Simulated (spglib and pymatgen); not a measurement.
**Rb2NaNdF6 in Fm-3m**

```cif
data_F24Na4Nd4Rb8
_chemical_formula_sum 'Rb8 Na4 Nd4 F24'
_space_group_name_H-M_alt 'Fm-3m'
_space_group_IT_number 225
_space_group_name_Hall '-F 4 2 3'
_cell_length_a 9.19967
_cell_length_b 9.19967
_cell_length_c 9.19967
_cell_angle_alpha 90.000
_cell_angle_beta 90.000
_cell_angle_gamma 90.000
loop_
_atom_site_label
_atom_site_type_symbol
_atom_site_symmetry_multiplicity
_atom_site_Wyckoff_symbol
_atom_site_fract_x
_atom_site_fract_y
_atom_site_fract_z
_atom_site_occupancy
Rb1 Rb 8 c 0.25000 0.25000 0.25000 1
Na1 Na 4 b 0.50000 0.50000 0.50000 1
Nd1 Nd 4 a 0.00000 0.00000 0.00000 1
F1 F 24 e 0.00000 0.00000 0.24779 1
```

Question: Describe the stacking of atomic layers parallel to (111) and the surface mesh of an ideal cut.

Answer: Surface mesh 6.505 Å × 6.505 Å, angle 120.0°, area 36.65 Å². The stacking repeats (up to a lateral shift) every 5.311 Å. Layers (atoms within 0.1 Å grouped), per mesh:

| layer | height (Å) | atoms | formal charge | gap to next (Å) |
|---|---|---|---|---|
| 1 | 0.01 | Rb F3 | -2 | 1.32 |
| 2 | 1.33 | Nd | +3 | 1.32 |
| 3 | 2.65 | F3 Rb | -2 | 1.34 |
| 4 | 3.98 | Na | +1 | 1.34 |

With formal charges Rb +1, Na +1, Nd +3, F -1: every repeat unit of whole layers carries a dipole, Tasker type III (polar); the ideal cut needs charge compensation.

Coordinates from mp-1110646 of the Materials Project (computed, not measured). Analysis: spglib and pymatgen, 0.01 Å.
